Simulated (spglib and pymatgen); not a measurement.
CaAl$_{2}$SiO$_{6}$: one structure

```
CaAl2SiO6
1.0
    4.87579    -4.35937     0.00000
    4.87579     4.35937     0.00000
   -1.47033     0.00000     5.11769
Ca Al Si O
2 4 2 12
Cartesian
  3.85718   1.62692   3.88484
  4.59234  -1.62692   1.32599
  5.77156  -0.85705   4.05065
  6.50672   0.85705   1.49181
  3.78186  -3.57207   3.78044
  4.51702   3.57207   1.22159
  1.72893  -0.83613   3.66580
  2.46409   0.83613   1.10696
  7.50143  -0.63996   4.48873
  8.23659   0.63996   1.92988
  5.18478  -2.40899   3.47952
  5.91994   2.40899   0.92067
  6.15557  -0.21971   0.14125
  5.42041   0.21971   2.70009
  0.15860  -0.78120   3.19856
  0.89376   0.78120   0.63971
  2.40917  -2.23984   4.08136
  3.14433   2.23984   1.52251
  2.65215  -0.09939   2.49232
  1.91698   0.09939   5.05116
```

Q: Compute the reciprocal basis b1, b2, b3 (a_i·b_j = 2π δ_ij).

A: rows in 1/Å:
```
 0.6443  -0.7207   0.1851
 0.6443   0.7207   0.1851
 0.0000   0.0000   1.2277
```

Zone volume 1.140 Å⁻³.

Q: How many irreducible k-points remain of a Γ-centred 8×8×10 mesh, with time reversal?

A: 186 of 640.

Structure: Materials Project mp-1019587, relaxed with DFT. By spglib and pymatgen, symprec 0.01 Å.
